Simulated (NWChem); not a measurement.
Isomers of C₂H₄O₃Si, each optimised at B3LYP/6-31G* with NWChem, gas phase unless a solvent is named. Flexible species stand in one conformer each, which need not be the lowest. Pople sets run with spherical d functions. Relative energies count from the lowest isomer at each level and are electronic, without zero-point energy, on those geometries. Shieldings are non-relativistic GIAO values without spin-orbit effects.

A: O[Si]1(O)C=CO1
B: C[SiH]1OC(=O)O1
C: [SiH2]1OC(O1)C=O
D: O=C1C[Si@H](O)O1

| quantity | A | B | C | D |
|---|---|---|---|---|
| relative energy, PBE/def2-SVP (kcal/mol) | 5.4 | 0.0 | 49.1 | 3.6 |
| relative energy, B3LYP/def2-SVP (kcal/mol) | 2.4 | 0.0 | 45.8 | 3.3 |
| relative energy, Hartree-Fock/def2-SVP (kcal/mol) | 0.0 | 0.6 | 42.6 | 4.0 |
| SMD solvation free energy in toluene, B3LYP/6-31G* (kcal/mol) | -4.8 | -4.8 | -4.2 | -6.2 |
| 29Si shift against tetramethylsilane, B3LYP/6-31G* (ppm) | -29.7 | 27.2 | 42.9 | -5.1 |
